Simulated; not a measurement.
Members of the series CXY, Y = methyl; each row names its spin state. Gas-phase values, no solvent. One relaxed conformer stands for each flexible species; it need not be the lowest. Strings in code marks are SMILES.

Quantity: adiabatic spin-state energy, in eV. The DFT solution of `[CH]C`, `C[C]Cl` and `C[C][AlH2]` is unstable or spin-contaminated; the geometry comes from it. HF references are unrestricted for open shells and restricted for singlets. The restricted reference of `C[C]Cl`, `C[C]O`, `C[C]S`, `C[C][AlH2]` and `[CH]C` is unstable towards unrestricted orbitals.

A: `C[C]O`: multiplicity 3 minus multiplicity 1
B: `[CH]C`: multiplicity 3 minus multiplicity 1
C: `C[C]Cl`: multiplicity 3 minus multiplicity 1
D: `C[C]N`: multiplicity 3 minus multiplicity 1
E: `C[C]S`: multiplicity 3 minus multiplicity 1
F: `C[C][AlH2]`: multiplicity 3 minus multiplicity 1

Task: Put the candidates in order of adiabatic spin-state energy, lowest first, for frozen-core CCSD(T)/6-31g // B3LYP-D3(BJ)/def2-TZVP.

Result: B (-0.81 eV), F (-0.79 eV), C (-0.056 eV), E (0.202 eV), A (0.87 eV), D (1.29 eV)
